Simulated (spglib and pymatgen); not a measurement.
# RbHoSe2 structure problem

```
CELL_PARAMETERS angstrom
      2.10065     1.21281     7.93517
     -2.10065     1.21281     7.93517
      0.00000    -2.42563     7.93517
ATOMIC_POSITIONS crystal
  Rb 0.00000 0.00000 0.00000
  Ho 0.50000 0.50000 0.50000
  Se 0.23159 0.23159 0.23159
  Se 0.76841 0.76841 0.76841
```

Question: Compute the reciprocal basis b1, b2, b3 (a_i·b_j = 2π δ_ij).

Answer: rows in 1/Å:
```
 1.4955   0.8634   0.2639
-1.4955   0.8634   0.2639
 0.0000  -1.7269   0.2639
```

Zone volume 2.045 Å⁻³.

Question: Reduce the Γ-centred 6×6×6 Monkhorst–Pack mesh by symmetry and time reversal: how many points are left?

Answer: 32 of 216.

Structure: Materials Project mp-10783, relaxed with DFT. By spglib and pymatgen, symprec 0.01 Å.
